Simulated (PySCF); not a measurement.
Gas-phase reaction: H₃SiSiCl₃ ⇌ SiH₃ + SiCl₃

Computed with PySCF (xtb for GFN2) and rigid-rotor harmonic-oscillator thermochemistry at 1 bar. † marks an energy on the PBE0/def2-TZVP geometry and frequencies; other levels use their own. MP2 and CCSD(T) freeze the core. Open shells (unrestricted): SiH₃ (multiplicity 2), SiCl₃ (multiplicity 2); the rest are closed-shell singlets. GFN2 has no spin-polarisation term. H₃SiSiCl₃: computed as isolated molecules; such fragments, hydroxides, amides, oligomers or adducts are transient or little studied in the gas. MP2 isn't extrapolated to the basis-set limit. CCSD(T) isn't extrapolated to the basis-set limit.

```tsv
level	ΔH°(298 K), kJ
BLYP/def2-TZVP†	276
CCSD(T)/def2-SVP†	303
GFN2-xTB	313
MP2/def2-TZVPP†	(withheld)
PBE0/def2-QZVP†	(withheld)
PBE0/def2-SVP†	306
r2SCAN/def2-TZVP†	(withheld)
ωB97M-V/def2-TZVP†	(withheld)
```

### Question
Some entries are withheld; supply them.

### Answer

- MP2/def2-TZVPP†, ΔH°(298 K), kJ: 321
- PBE0/def2-QZVP†, ΔH°(298 K), kJ: 302
- r2SCAN/def2-TZVP†, ΔH°(298 K), kJ: 294
- ωB97M-V/def2-TZVP†, ΔH°(298 K), kJ: 329
